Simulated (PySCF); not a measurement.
Gas-phase reaction: Ga2H6 + 2 NH3 → 2 GaNH2 + 4 H2

Computed with PySCF and rigid-rotor harmonic-oscillator thermochemistry at 1 bar. † marks an energy on the PBE0/def2-TZVP geometry and frequencies; other levels use their own. CCSD(T) freezes the core. All species are closed-shell singlets. Ga: all electrons, no relativistic terms. Ga2H6, GaNH2: computed as isolated molecules; such fragments, hydroxides, amides, oligomers or adducts are transient or little studied in the gas. CCSD(T) isn't extrapolated to the basis-set limit; its ΔH°(298 K) is 127.2 kJ in def2-SVP and 136.6 kJ in def2-TZVPP. The harmonic model lacks anharmonicity and excited electronic states, which grow with temperature; levels with a mode under 35 cm⁻¹ are left out.

ΔH° and ΔS° at 298 K: BLYP/def2-TZVP† 19 kJ, 343 J/K; CCSD(T)/def2-SVP† 127 kJ, 343 J/K; M06-2X/def2-TZVP† 79 kJ, 343 J/K; PBE/def2-SVP 113 kJ, 344 J/K; ωB97X-V/def2-TZVP† 143 kJ, 343 J/K.

Task: With the heat capacities included, give log10 K (1 bar) at 500, 800, 1000, 1200, 1400 K from BLYP/def2-TZVP†, CCSD(T)/def2-SVP†, M06-2X/def2-TZVP†, PBE/def2-SVP, ωB97X-V/def2-TZVP†.

Result: 
```json
[
 {"T (K)": "500", "BLYP/def2-TZVP†": "16.3", "CCSD(T)/def2-SVP†": "4.9", "M06-2X/def2-TZVP†": "9.9", "PBE/def2-SVP": "6.5", "ωB97X-V/def2-TZVP†": "3.3"},
 {"T (K)": "800", "BLYP/def2-TZVP†": "17.5", "CCSD(T)/def2-SVP†": "10.4", "M06-2X/def2-TZVP†": "13.5", "PBE/def2-SVP": "11.4", "ωB97X-V/def2-TZVP†": "9.4"},
 {"T (K)": "1000", "BLYP/def2-TZVP†": "17.9", "CCSD(T)/def2-SVP†": "12.2", "M06-2X/def2-TZVP†": "14.7", "PBE/def2-SVP": "13.0", "ωB97X-V/def2-TZVP†": "11.4"},
 {"T (K)": "1200", "BLYP/def2-TZVP†": "18.2", "CCSD(T)/def2-SVP†": "13.4", "M06-2X/def2-TZVP†": "15.5", "PBE/def2-SVP": "14.1", "ωB97X-V/def2-TZVP†": "12.8"},
 {"T (K)": "1400", "BLYP/def2-TZVP†": "18.3", "CCSD(T)/def2-SVP†": "14.3", "M06-2X/def2-TZVP†": "16.1", "PBE/def2-SVP": "14.8", "ωB97X-V/def2-TZVP†": "13.7"}
]
```
